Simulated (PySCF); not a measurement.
Gas-phase reaction: 3 O + i-Si₄H₁₀ ⇌ (H₂SiO)₃ + SiH₄

Energies from PySCF, thermal terms from the rigid-rotor harmonic-oscillator model, ideal gas at 1 bar. † marks an energy on the PBE0/def2-TZVP geometry and frequencies. MP2 freezes the core. Open shells (unrestricted): O (multiplicity 3, electronic degeneracy 9); the rest are closed-shell singlets. Spin-orbit splitting is ignored; it lowers the true energy and changes the entropy of O. B3LYP is the form with VWN-RPA correlation. (H₂SiO)₃: computed as isolated molecules; such fragments, hydroxides, amides, oligomers or adducts are transient or little studied in the gas. MP2 isn't extrapolated to the basis-set limit; its ΔH°(298 K) is -1943.7 kJ in def2-SVP and -2125.8 kJ in def2-TZVPP. The harmonic model lacks anharmonicity and excited electronic states, which grow with temperature; levels with a mode under 35 cm⁻¹ are left out. Internal rotation in i-Si₄H₁₀ is treated as a harmonic vibration of one conformer, which makes the entropy rough. Soft modes under 120 cm⁻¹ make the harmonic entropy rough for (H₂SiO)₃.

ΔH° and ΔS° at 298 K: B3LYP/def2-TZVP† -2001 kJ, -338 J/K; BLYP/def2-TZVP† -2013 kJ, -338 J/K; MP2/def2-SVP† -1944 kJ, -338 J/K.

Q: With the heat capacities included, give log10 K (1 bar) at 800, 1000, 1600, 1800, 2500 K from B3LYP/def2-TZVP†, BLYP/def2-TZVP†, MP2/def2-SVP†.

A: 
| T (K) | B3LYP/def2-TZVP† | BLYP/def2-TZVP† | MP2/def2-SVP† |
|---|---|---|---|
| 800 | 112.3 | 113.0 | 108.5 |
| 1000 | 85.9 | 86.5 | 82.9 |
| 1600 | 46.3 | 46.6 | 44.4 |
| 1800 | 38.9 | 39.2 | 37.2 |
| 2500 | 22.4 | 22.6 | 21.2 |
